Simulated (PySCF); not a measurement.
Gas-phase reaction: GeBr2 + 2 NH3 ⇌ GeH4 + 2 N + 2 HBr

Energies from PySCF, thermal terms from the rigid-rotor harmonic-oscillator model, ideal gas at 1 bar. † marks an energy on the PBE0/def2-TZVP geometry and frequencies; other levels use their own. 6-31G* has spherical d functions here. Open shells (unrestricted): N (multiplicity 4); the rest are closed-shell singlets. B3LYP is the form with VWN-RPA correlation. Br, Ge: all electrons, no relativistic terms.

```csv
level,"ΔH°(298 K), kJ"
B3LYP/6-31G*,1083
B3LYP/def2-TZVP†,1123
HF/6-31G*,?
HF/def2-TZVP†,?
PBE/def2-SVP,1174
PBE/def2-TZVP†,?
PBE0/def2-TZVP,1123
```

**Question.** Some entries are withheld; supply them.

**Answer.** 
- HF/6-31G*, ΔH°(298 K), kJ: 519
- HF/def2-TZVP†, ΔH°(298 K), kJ: 573
- PBE/def2-TZVP†, ΔH°(298 K), kJ: 1202
